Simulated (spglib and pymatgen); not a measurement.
# EuAg₅: a form to analyse

This cell was written in a non-standard basis with a shifted origin.

```yaml
crystal:
  lattice:
    - [-5.63395, 0.00000, 0.00000]
    - [8.45093, -4.87914, 4.63922]
    - [2.81698, 4.87914, 4.63922]
  atoms:
    - { symbol: Ag, position: [0.88334, 0.88165, 0.73096] }
    - { symbol: Ag, position: [0.88334, 0.38165, 0.23096] }
    - { symbol: Ag, position: [0.55001, 0.54832, 0.06429] }
    - { symbol: Ag, position: [0.71668, 0.21498, 0.89762] }
    - { symbol: Ag, position: [0.21668, 0.96498, 0.14762] }
    - { symbol: Ag, position: [0.55001, 0.04832, 0.56429] }
    - { symbol: Ag, position: [0.21668, 0.21498, 0.89762] }
    - { symbol: Ag, position: [0.71668, 0.71498, 0.39762] }
    - { symbol: Ag, position: [0.21668, 0.46498, 0.64762] }
    - { symbol: Ag, position: [0.21668, 0.71498, 0.39762] }
    - { symbol: Eu, position: [0.21668, 0.71498, 0.89762] }
    - { symbol: Eu, position: [0.21668, 0.21498, 0.39762] }
```

Problem. Determine the space group and list the independent atoms.

Solution. Hexagonal, point group 6/mmm, Pearson symbol hP6; the primitive cell holds 6 atoms. Sites, in one of the equivalent choices of origin:

Space group P6/mmm (No. 191); a = b = 5.6340 Å, c = 4.6392 Å, α = β = 90.00°, γ = 120.00°

```csv
atom,site,symmetry,x,y,z
Eu,1a,6/mmm,0.0000,0.0000,0.0000
Ag,2c,-6m2,0.3333,0.6667,0.0000
Ag,3g,mmm,0.5000,0.5000,0.5000
```

The structure is the DFT-relaxed one (GGA, GGA+U or r2SCAN) of Materials Project entry mp-542568. Analysis: spglib and pymatgen, 0.01 Å.
